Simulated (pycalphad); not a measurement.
Computed with pycalphad from the COST 507 light-alloy database (1999), at 1 atm. These are 1990s assessments: newer ones move some temperatures and phases.

Molar enthalpy of Al-1.11Zn-5.08Sn (wt.%) in equilibrium (SER reference):

```
T (°C)  H (kJ/mol)          phases
------  ----------  --------------
827          34.37          liquid
777          32.79          liquid
727          31.20          liquid
677          29.62          liquid
652          28.82          liquid
627          19.39    fcc + liquid
577          15.89    fcc + liquid
527          14.16    fcc + liquid
477          12.58    fcc + liquid
427          11.06    fcc + liquid
377           9.58    fcc + liquid
327           8.14    fcc + liquid
277           6.73    fcc + liquid
227           5.36    fcc + liquid
202           4.60  fcc + bct (Sn)
177           3.93  fcc + bct (Sn)
127           2.63  fcc + bct (Sn)
77            1.35  fcc + bct (Sn)
```

Cooling from 652 °C to 202 °C, across the freezing range, releases 24.2 kJ/mol, or 857 J/g. The slope is 32 J/(mol K) in the liquid and 27 J/(mol K) just below the solidus, where it includes any heat of precipitation. Liquidus 651 °C, solidus 226 °C. Changes were sought between steps of 25 K, so a narrower field can be missed.
